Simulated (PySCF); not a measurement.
Gas-phase reaction: 2 Sn(OH)₂ + 2 O = Sn₂O₂ + 2 H₂O₂

Method: PySCF energies (xtb for GFN2) plus ideal-gas RRHO corrections (1 bar). † marks an energy on the PBE0/def2-TZVP geometry and frequencies; other levels use their own. MP2 and CCSD(T) freeze the core. Open shells (unrestricted): O (multiplicity 3); the rest are closed-shell singlets. GFN2 has no spin-polarisation term. Spin-orbit splitting is ignored; it lowers the true energy and changes the entropy of O. Sn: scalar-relativistic def2 core potential, no spin-orbit coupling. Sn(OH)₂, Sn₂O₂: computed as isolated molecules; such fragments, hydroxides, amides, oligomers or adducts are transient or little studied in the gas. MP2 isn't extrapolated to the basis-set limit. CCSD(T) isn't extrapolated to the basis-set limit. Warning, point group unlike the PBE0 one: H₂O₂ (GFN2-xTB).

```json
[
 {"level": "BLYP/def2-TZVP†", "ΔH°(298 K), kJ": "-282"},
 {"level": "CCSD(T)/def2-SVP†", "ΔH°(298 K), kJ": "-194"},
 {"level": "GFN2-xTB", "ΔH°(298 K), kJ": "(withheld)"},
 {"level": "MP2/def2-SVP†", "ΔH°(298 K), kJ": "-228"},
 {"level": "PBE/def2-TZVP†", "ΔH°(298 K), kJ": "-330"},
 {"level": "PBE0/def2-QZVP†", "ΔH°(298 K), kJ": "(withheld)"},
 {"level": "LDA/def2-TZVP†", "ΔH°(298 K), kJ": "(withheld)"},
 {"level": "ωB97M-V/def2-TZVP†", "ΔH°(298 K), kJ": "(withheld)"}
]
```

Question: What belongs in the gaps?

Answer: 
- GFN2-xTB, ΔH°(298 K), kJ: -922
- PBE0/def2-QZVP†, ΔH°(298 K), kJ: -236
- LDA/def2-TZVP†, ΔH°(298 K), kJ: -495
- ωB97M-V/def2-TZVP†, ΔH°(298 K), kJ: -245
